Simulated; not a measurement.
## What a tighter setting buys: scf.convergence.dr2_threshold, HfO₂ (P1, 12 atoms in the cell)

Cell: a = 5.2415 Å, b = 5.0502 Å, c = 5.0592 Å, α = 90.00°, β = 90.00°, γ = 90.00°.

Method: PBE, PAW files (plane waves).

Base settings: basis.ecutwfc = 420 eV; kpoints.mp_grid.grid = 4 5 5; hamiltonian.xc = pbe; hamiltonian.pseudopotentials = {kind: paw} (the program's default PAW files); scf.occupations.method = cold; scf.occupations.width = 0.1 eV.

Misses are taken against the tightest run, 1e-12 eV, which need not be fully converged itself.

The count of work is k-points × plane waves × bands × iterations; it is no time, and leaves out set-up, grids and terms that scale otherwise. 

The starting cell was generated: these elements placed on a structure prototype, without a prior relaxation; it need not be a known phase or ordering of this composition. Its atoms were displaced at random from the sites of space group no. 29. In the base run, with a pressure of about 6 GPa the cell is away from its equilibrium volume at this level. In the base run, forces exceed 1 eV/Å.

The runs (scf.convergence.dr2_threshold): 0.1 eV | 0.01 eV | 0.001 eV | 0.0001 eV | 1e-05 eV | 1e-06 eV | 1e-08 eV | 1e-10 eV | 1e-12 eV.

Q: Which is the coarsest setting among those run that, with all tighter ones, holds the force on any atom within 0.02 eV/Å of the reference, and what does it save?

A: 0.01 eV, off by 0.010 eV/Å; it needs 0.35 of the reference's count of work.

Q: Which is the coarsest setting among those run that, with all tighter ones, holds the force on any atom within 0.005 eV/Å of the reference, and what does it save?

A: 0.001 eV, off by 0.0041 eV/Å; its saving against the reference is no more than about a factor of 2 in the count of work.

Q: What does the step from 0.1 eV to 1e-10 eV buy?

A: It takes the miss in the force on any atom from 0.036 to 0.0000 eV/Å, for 3.0 times the count of work.

| scf.convergence.dr2_threshold | largest difference in the force on any atom (eV/Å) | count of work / reference |
|---|---|---|
| 0.1 eV | 0.036 | 0.29 |
| 0.01 eV | 0.010 | 0.35 |
| 0.001 eV | 0.004 | 0.47 |
| 0.0001 eV | 0.000 | 0.53 |
| 1e-05 eV | 0.000 | 0.53 |
| 1e-06 eV | 0.001 | 0.59 |
| 1e-08 eV | 0.000 | 0.76 |
| 1e-10 eV | 0.000 | 0.88 |
| 1e-12 eV | 0.000 | 1.0 |

Keys are those of the program.
